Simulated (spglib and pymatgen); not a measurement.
Simulated powder pattern, Cu Kα1, λ = 1.54056 Å (kinematic, ideal powder, no thermal factors, no anomalous dispersion; the 14 strongest lines at most, above 1 %, up to 2θ = 90°):

| 2θ (°) | I/Imax (%) |
|---|---|
| 23.01 | 62 |
| 23.17 | 70 |
| 26.87 | 29 |
| 30.18 | 77 |
| 31.24 | 24 |
| 31.47 | 100 |
| 31.94 | 89 |
| 43.98 | 22 |
| 44.34 | 30 |
| 44.52 | 45 |
| 45.45 | 63 |
| 46.19 | 22 |
| 51.54 | 24 |
| 55.68 | 26 |

Task: Which structure gives this pattern?
(A) TaS2, R3m, hexagonal axes (No. 160), a = b = 3.3376 Å, c = 18.9852 Å, α = β = 90.00°, γ = 120.00°
(B) InS, P2₁/c (No. 14), a = 4.0862 Å, b = 11.1988 Å, c = 5.6813 Å, α = γ = 90.00°, β = 133.61°
(C) In2S3, R-3c, hexagonal axes (No. 167), a = b = 6.6031 Å, c = 17.7292 Å, α = β = 90.00°, γ = 120.00°
(D) HgS, F-43m (No. 216), a = b = c = 5.9393 Å, α = β = γ = 90.00°

Result: B, InS, P2₁/c (No. 14), a = 4.0862 Å, b = 11.1988 Å, c = 5.6813 Å, α = γ = 90.00°, β = 133.61°

Other candidates: TaS2, DFT-relaxed, Materials Project mp-10014; HgS, DFT-relaxed, Materials Project mp-1123; In2S3, DFT-relaxed, Materials Project mp-22375.

Structure: Materials Project mp-630528, relaxed with DFT. (spglib and pymatgen; tolerance 0.01 Å.)
